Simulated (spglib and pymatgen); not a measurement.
# HoPO4 in I4₁/amd

```cif
data_Ho4O16P4
_chemical_formula_sum 'Ho4 P4 O16'
_space_group_name_H-M_alt 'I41/amd :1'
_space_group_IT_number 141
_space_group_name_Hall 'I 4bw 2bw -1bw'
_cell_length_a 6.84645
_cell_length_b 6.84645
_cell_length_c 6.00048
_cell_angle_alpha 90.000
_cell_angle_beta 90.000
_cell_angle_gamma 90.000
loop_
_atom_site_label
_atom_site_type_symbol
_atom_site_symmetry_multiplicity
_atom_site_Wyckoff_symbol
_atom_site_fract_x
_atom_site_fract_y
_atom_site_fract_z
_atom_site_occupancy
Ho1 Ho 4 b 0.00000 0.00000 0.50000 1
P1 P 4 a 0.00000 0.00000 0.00000 1
O1 O 16 h 0.17547 0.00000 0.15981 1
```

**Question.** Do the factor-group analysis of the Γ-point phonons.

**Answer.** Point group 4/mmm, 12 atoms in the primitive cell, 36 modes. Γ = 2A1g + A2g + 4B1g + B2g + 5Eg + A1u + 4A2u + B1u + 2B2u + 5Eu. Acoustic: A2u + Eu. IR active: 3A2u + 4Eu. Raman active: 2A1g + 4B1g + B2g + 5Eg. Silent: A2g + A1u + B1u + 2B2u. (Labels as in phonopy's character tables, standard setting.)

The structure is the DFT-relaxed one (GGA, GGA+U or r2SCAN) of Materials Project entry mp-4104. (spglib and pymatgen; tolerance 0.01 Å.)
